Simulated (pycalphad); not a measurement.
CALPHAD calculation (pycalphad, COST 507 light-alloy database (1999)), 1 atm. The data set is of 1999 and partly superseded. Amounts are mole fractions of atoms.

Q: Give the equilibrium state of Al-54.8Sn (wt.%) at 247 °C.

A: fcc, fraction 0.779, with 0.02 Sn wt.%; liquid, fraction 0.221, with 99.43 Sn wt.%.

Q: Give the equilibrium state of Al-54.8Sn (wt.%) at 207 °C.

A: 
```
T = 480.00 K, P = 101325 Pa, N = 1 mol of atoms
G = -17166 J/mol, H = 4816 J/mol, S = 45.80 J/(mol K)  (SER reference)
chemical potentials (J/mol): Al -14759, Sn -25903
phase             fraction      x(Al)      x(Sn)
FCC_A1              0.7824     1.0000   2.23e-05
BCT_A5              0.2176     0.0076     0.9924
```

FCC_A1 is fcc; BCT_A5 is bct (Sn).
